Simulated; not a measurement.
A self-consistent single point of BeO (P6_3mc, 8 atoms in the cell) with the unnamed code.

Method of the run: PBE (plane waves, PAW; the unnamed code).

The change in words: lattice scaled by 0.98. Reference geometry:
```
BeO
1.0
    2.68308     0.00000     0.00000
   -1.34154     2.32362     0.00000
    0.00000     0.00000     8.78372
Be O
4 4
Direct
  0.00000   0.00000   0.00000
  0.00000   0.00000   0.50000
  0.66667   0.33333   0.75018
  0.33333   0.66667   0.25018
  0.00000   0.00000   0.81216
  0.00000   0.00000   0.31216
  0.66667   0.33333   0.56329
  0.33333   0.66667   0.06329
```

Reference input (self-consistent single point, DFT, PBE, plane waves, default PAW files): basis.ecutwfc = 420 eV; kpoints.mp_grid.grid = 7 7 2; hamiltonian.xc = pbe; hamiltonian.pseudopotentials = {kind: paw} (the program's default PAW files); scf.occupations.method = gaussian; scf.occupations.width = 0.2 eV. This run's input differs from it in these lines:

Input for the unnamed code:
```diff
@@ -3,14 +3,14 @@
   lattice:
-    - [2.683080, 0.000000, 0.000000]
-    - [-1.341540, 2.323615, 0.000000]
-    - [0.000000, 0.000000, 8.783716]
+    - [2.629418, 0.000000, 0.000000]
+    - [-1.314709, 2.277143, 0.000000]
+    - [0.000000, 0.000000, 8.608042]
   atoms:
     - { symbol: Be, position_ang: [0.000000, 0.000000, 0.000000] }
-    - { symbol: Be, position_ang: [0.000000, 0.000000, 4.391858] }
-    - { symbol: Be, position_ang: [1.341541, 0.774538, 6.589368] }
-    - { symbol: Be, position_ang: [-0.000001, 1.549077, 2.197510] }
-    - { symbol: O, position_ang: [0.000000, 0.000000, 7.133783] }
-    - { symbol: O, position_ang: [0.000000, 0.000000, 2.741925] }
-    - { symbol: O, position_ang: [1.341541, 0.774538, 4.947779] }
-    - { symbol: O, position_ang: [-0.000001, 1.549077, 0.555921] }
+    - { symbol: Be, position_ang: [0.000000, 0.000000, 4.304021] }
+    - { symbol: Be, position_ang: [1.314710, 0.759047, 6.457581] }
+    - { symbol: Be, position_ang: [-0.000001, 1.518096, 2.153560] }
+    - { symbol: O, position_ang: [0.000000, 0.000000, 6.991107] }
+    - { symbol: O, position_ang: [0.000000, 0.000000, 2.687086] }
+    - { symbol: O, position_ang: [1.314710, 0.759047, 4.848824] }
+    - { symbol: O, position_ang: [-0.000001, 1.518096, 0.544803] }
 basis:
```

Output (repeated stretches shortened):

```
SCF iter   1: F=—  HF=-2652.513716 eV  |F-HF|=—  |Δ(HF+E_count)|=         —  Δρ=1.29e-3  dr2=5.26e-4  ethr=1.77e-3  ⟨swp⟩=6.4  Hψ=2016  notcnv=0
all-band conjugate gradients solve this SCF's bands
preconditioner: auto → none
SCF iter   2: F=—  HF=-2652.515405 eV  |F-HF|=—  |Δ(HF+E_count)|=   1.69e-3  Δρ=6.26e-4  dr2=8.92e-5  ethr=1.64e-6  ⟨swp⟩=2.0  Hψ=767  notcnv=0
SCF iter   3: F=—  HF=-2652.515506 eV  |F-HF|=—  |Δ(HF+E_count)|=   1.01e-4  Δρ=2.60e-4  dr2=2.26e-5  ethr=2.79e-7  ⟨swp⟩=2.0  Hψ=544  notcnv=0
SCF iter   4: F=—  HF=-2652.515715 eV  |F-HF|=—  |Δ(HF+E_count)|=   2.09e-4  Δρ=4.92e-5  dr2=5.91e-7  ethr=7.08e-8  ⟨swp⟩=2.0  Hψ=515  notcnv=0
iter 5 did not close the SCF: its close was put off for the readings that it lacked (scf_convergence_deferred on its scf_iter line)
SCF iter   5: F=-2652.515715 eV  HF=-2652.515715 eV  |F-HF|=1.29e-9  |Δ(HF+E_count)|=   1.99e-8  Δρ=1.51e-5  dr2=5.06e-8  ethr=1.85e-9  ⟨swp⟩=2.7  Hψ=609  notcnv=0
SCF iter   6: F=-2652.515715 eV  HF=-2652.515715 eV  |F-HF|=3.05e-9  |Δ(HF+E_count)|=   1.11e-8  Δρ=4.33e-6  dr2=6.04e-9  ethr=1.58e-10  ⟨swp⟩=6.4  Hψ=1639  notcnv=0
SCF 1 converged in 6 iterations: F = -2652.515715 eV  dr2 = 6.04e-9
Free energy (F): -2652.515715 eV
Internal energy: -2652.515715 eV  (E = F + TS)
E sigma→0 (E₀):  -2652.515715 eV
Fermi energy:    10.821822 eV
--- Forces (eV/Å), atoms counted from 1 ---
  atom   1  Be    -0.00000000    -0.00000000     0.14141192
  atom   2  Be    -0.00000000     0.00000000     0.14141192
  atom   3  Be     0.00000000    -0.00000000    -0.04524492
  atom   4  Be    -0.00000000     0.00000000    -0.04524492
  atom   5  O      0.00000000    -0.00000000     0.14944283
  atom   6  O     -0.00000000     0.00000000     0.14944283
  atom   7  O      0.00000000     0.00000000    -0.24565527
  atom   8  O      0.00000000    -0.00000000    -0.24565527
--- Stress (GPa, compression-positive) ---
       21.108871       0.000000       0.000000
        0.000000      21.108871       0.000000
        0.000000       0.000000      19.356936
  P = ⅓ Tr σ = 20.5249 GPa (205.249 kbar)
  The stress holds the Pulay correction. Without it, at fixed plane waves, as pw.x and ABINIT print it: P = 19.5669 GPa
```

The run converged in 6 iterations. Against the reference run the free energy goes up by 31.3 meV/atom, the pressure goes from 5.09 to 20.52 GPa, the largest force goes from 0.228 to 0.246 eV/Å and the gap on the mesh goes from 7.649 to 8.182 eV.

The starting cell was generated: these elements placed on a structure prototype, without a prior relaxation; it need not be a known phase or ordering of this composition. Its lattice was rescaled by a random factor within 2.5 % of one. For this run, on top of that: lattice scaled by 0.98. With a pressure of about 21 GPa the cell is away from its equilibrium volume at this level. The unnamed code's pressure includes its estimate of the finite-basis (Pulay) stress. Without the estimate this run gives 19.57 GPa.
